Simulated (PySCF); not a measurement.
Gas-phase reaction: 5 C₄H₆ (butadiene) ⇌ 2 CH₃ + 6 C₃H₄ (propyne)

Energies from PySCF (xtb for GFN2), thermal terms from the rigid-rotor harmonic-oscillator model, ideal gas at 1 bar. Table values come from the NASA 1993 polynomials. † marks an energy on the PBE0/def2-TZVP geometry and frequencies; other levels use their own. CCSD(T) freezes the core. 6-31G* has spherical d functions here. Open shells (unrestricted): CH₃ (multiplicity 2); the rest are closed-shell singlets. GFN2 has no spin-polarisation term. B3LYP is the form with VWN-RPA correlation. CCSD(T) isn't extrapolated to the basis-set limit; its ΔH°(298 K) is 872.2 kJ in def2-SVP and 845.2 kJ in def2-TZVPP. The harmonic model lacks anharmonicity and excited electronic states, which grow with temperature; levels with a mode under 35 cm⁻¹ are left out. Internal rotation in C₄H₆ (butadiene) is treated as a harmonic vibration of one conformer, which makes the entropy rough.

ΔH° and ΔS° at 298 K: table 851 kJ, 485 J/K; B3LYP/6-31G* 897 kJ, 495 J/K; BLYP/def2-TZVP† 813 kJ, 486 J/K; CCSD(T)/def2-SVP† 872 kJ, 486 J/K; GFN2-xTB 844 kJ, 491 J/K.

Q: With the heat capacities included, give log10 K at 500, 600, 1200, 1800, 2500 K for each.

A: 
```
T (K)  table  B3LYP/6-31G*  BLYP/def2-TZVP†  CCSD(T)/def2-SVP†  GFN2-xTB
-----  -----  ------------  ---------------  -----------------  --------
500    -63.5         -67.5            -59.2              -65.4     -62.3
600    -48.6         -51.7            -44.9              -50.1     -47.5
1200   -12.2         -12.4             -9.3              -11.9     -10.6
1800    -0.5           0.4              2.2                0.5       1.3
2500     5.6           7.3              8.4                7.2       7.7
```
Ten kJ in ΔG° is worth 1.04 decades in K at 500 K and 0.21 at 2500 K. Holding ΔH° and ΔS° at their 298 K values would give 7.5 (table), 7.1 (B3LYP/6-31G*), 8.4 (BLYP/def2-TZVP†) at 2500 K.
